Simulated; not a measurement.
Input and output of a self-consistent single point for the (001) slab of CoSn (cut from a parent of space group no. 191; 12 atoms in the cell).

Level of theory: r2SCAN-D4, PAW files made with PBE (plane waves).

```
CoSn
1.0
    5.24604     0.00000     0.00000
   -2.62302     4.54320     0.00000
    0.00000     0.00000    16.28140
Co Sn
6 6
Direct
  0.00000   0.50000   0.43570
  0.50000   0.00000   0.43570
  0.50000   0.50000   0.43570
  0.00000   0.50000   0.69290
  0.50000   0.00000   0.69290
  0.50000   0.50000   0.69290
  0.66667   0.33333   0.30710
  0.33333   0.66667   0.30710
  0.00000   0.00000   0.43570
  0.66667   0.33333   0.56430
  0.33333   0.66667   0.56430
  0.00000   0.00000   0.69290
```

Reference input (self-consistent single point, DFT, PBE, plane waves, PAW files): kpoints.mp_grid.grid = 10 10 1; hamiltonian.xc = pbe; hamiltonian.pseudopotentials = {kind: paw} (the program's default PAW files); scf.occupations.method = gaussian; scf.occupations.width = 0.272 eV; efield.axis = 3; efield.dipole_correction = true. This run's input differs from it in these lines:

Input for the program:
```diff
@@ -21,3 +21,4 @@
 hamiltonian:
-  xc: pbe
+  xc: r2scan
+  dispersion: d4
   pseudopotentials: { paw: { folder: ./paw }, kind: paw }
```

Output (repeated stretches shortened):

```
SCF iter   1: F=—  HF=-67033.831768 eV  |F-HF|=—  |Δ(HF+E_count)|=         —  Δρ=1.88e-1  dr2=1.92e2  dr2_τ=1.36e0  ethr=3.10e-3  p=-0.000 e·Å  D=-1.28e-4 V/Å  ΔV_dip=0.00 eV  dr2_dipole=3.78e1  V_vac-E_F(+/−)=8.62/8.62 eV  ⟨swp⟩=8.5  Hψ=7044  notcnv=0
all-band conjugate gradients solve this SCF's bands
efield: sawtooth ramp at fractional position 0.9500 (placed from the atoms, in the widest stretch of the axis that holds none …
   [... lines left out ...]
WARN: efield: at this solve's end the planar-averaged density reaches 4.65e-4 e/Å³ inside the ramp window [0.8886, 0.1114] (bound 1e-5 e/Å³) …
SCF 1 converged in 13 iterations: F = -67017.974247 eV  dr2 = 5.12e-8
Free energy (F): -67017.974247 eV
Internal energy: -67017.420384 eV  (E = F + TS)
E sigma→0 (E₀):  -67017.697316 eV
Entropy (-TS):   -0.553863 eV (-46.155 meV/atom)
Fermi energy:    5.510571 eV
Dipole field:    D = -0.018199 V/Å  (p = -0.039027 e·Å, saw-weighted, corrected)
Work function:   Φ+ = withheld (plateau slope 3.9e-2 eV/Å)   Φ− = withheld (plateau slope 3.5e-2 eV/Å)
Levels:          The Fermi level and band energies are counted from a zero that moves with the ramp; work functions are not
Vacuum region:   at the solve's end the planar-averaged density reaches 4.65e-4 e/Å³ inside the ramp window [0.8886, 0.1114] (bound 1e-5 e/Å³)
--- Forces (eV/Å), atoms counted from 1 ---
  atom   1  Co     0.00000000    -0.00000000     0.35464938
   [... lines left out ...]
  atom   6  Co     0.00000000    -0.00000000    -0.64737209
  atom   7  Sn     0.00000000    -0.00000000    -0.37899171
  atom   8  Sn     0.00000000     0.00000000    -0.37899171
  atom   9  Sn     0.00000000     0.00000000    -0.13540148
  atom  10  Sn     0.00000000    -0.00000000     0.32522541
  atom  11  Sn     0.00000000     0.00000000     0.32522541
  atom  12  Sn     0.00000000    -0.00000000     1.12127379
```

The run converged in 13 iterations. Against the reference run the largest force goes from 1.068 to 1.121 eV/Å. The full log also holds: “WARN basis.ecutwfc = 500 eV, the default”.

The starting cell comes from a database of computed structures (which also holds hypothetical and non-ambient phases and stackings), without a prior relaxation at this level. The slab is cut from that crystal, and its faces are unrelaxed. Spin polarisation is off. Forces in this geometry exceed 1 eV/Å.

Cost on one core of a shared machine: roughly 2 min.
